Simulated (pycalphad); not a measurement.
Source of the numbers: pycalphad with the COST 507 light-alloy database (1999); pressure 1 atm. The data set is of 1999 and partly superseded. Amounts are mole fractions of atoms.

### Question
Give the equilibrium state of Zn-12.8Cu (at.%) at 237 °C.

### Answer
HCP_A3, fraction 0.920, with 13.9 Cu at.%; HCP_ZN, fraction 0.080, with 0.80 Cu at.%.

### Question
Give the equilibrium state of Zn-12.8Cu (at.%) at 477 °C.

### Answer
HCP_A3, fraction 0.821, with 14.8 Cu at.%; LIQUID, fraction 0.179, with 3.5 Cu at.%.

HCP_A3 is hcp; HCP_ZN is hcp (Zn). In Cu-Zn the hcp model also describes the ε phase near CuZn₄.
